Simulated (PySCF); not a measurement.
Gas-phase reaction: GaH₃ + Cl₂ → GaHCl₂ + H₂

Energies from PySCF, thermal terms from the rigid-rotor harmonic-oscillator model, ideal gas at 1 bar. † marks an energy on the PBE0/def2-TZVP geometry and frequencies; other levels use their own. 6-31G* has spherical d functions here. All species are closed-shell singlets. B3LYP is the form with VWN-RPA correlation. Ga: all electrons, no relativistic terms. GaH₃, GaHCl₂: computed as isolated molecules; such fragments, hydroxides, amides, oligomers or adducts are transient or little studied in the gas. The harmonic model lacks anharmonicity and excited electronic states, which grow with temperature; levels with a mode under 35 cm⁻¹ are left out.

```tsv
level	ΔE electronic, kJ	ΔH°(298 K), kJ	ΔS°(298 K), J/K	ΔG°(1200 K), kJ
B3LYP/def2-TZVP†	-392	-390	-11	-386
BLYP/def2-TZVP†	-381	-379	-11	-374
HF/6-31G*	-427	-424	-11	-419
PBE/def2-SVP	-405	-402	-11	-397
PBE0/def2-QZVP†	-395	-394	-11	-389
```
ΔH° is lowest at HF/6-31G* and highest at BLYP/def2-TZVP†. No reference value is set beside these.
